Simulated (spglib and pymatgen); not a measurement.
# TmAlCu in P-62m

Space group P-62m (No. 189); a = b = 6.9026 Å, c = 3.9664 Å, α = β = 90.00°, γ = 120.00°

| atom | site | symmetry | x | y | z |
|---|---|---|---|---|---|
| Tm | 3f | m2m | 0.0000 | 0.5854 | 0.0000 |
| Al | 3g | m2m | 0.7646 | 0.7646 | 0.5000 |
| Cu | 1a | -62m | 0.0000 | 0.0000 | 0.0000 |
| Cu | 2d | -6.. | 0.3333 | 0.6667 | 0.5000 |

**Question.** Expand the sites to the full conventional cell.

**Answer.** 9 atoms, in fractional coordinates:

| atom | x | y | z |
|---|---|---|---|
| Tm | 0.0000 | 0.5854 | 0.0000 |
| Tm | 0.4146 | 0.4146 | 0.0000 |
| Tm | 0.5854 | 0.0000 | 0.0000 |
| Al | 0.0000 | 0.2354 | 0.5000 |
| Al | 0.2354 | 0.0000 | 0.5000 |
| Al | 0.7646 | 0.7646 | 0.5000 |
| Cu | 0.0000 | 0.0000 | 0.0000 |
| Cu | 0.3333 | 0.6667 | 0.5000 |
| Cu | 0.6667 | 0.3333 | 0.5000 |

Coordinates from mp-865402 of the Materials Project (computed, not measured). Analysis: spglib and pymatgen, 0.01 Å.
